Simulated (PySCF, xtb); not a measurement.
disilene (H4Si2), SMILES [SiH2]=[SiH2].

GFN2-xTB (xtb) at its own geometry gives an orbital gap of 1.47 eV and a dipole moment of 0.01 D.

The structure is a stationary point at TPSSh-D3(BJ)/def2-TZVP.

Question: What does HF/def2-TZVPD (PySCF) give? (The exact figures need the calculation; the answer reports its results.)

Answer: gap 8.38 eV (levels -7.63 and 0.75 eV), dipole 0.00 D.
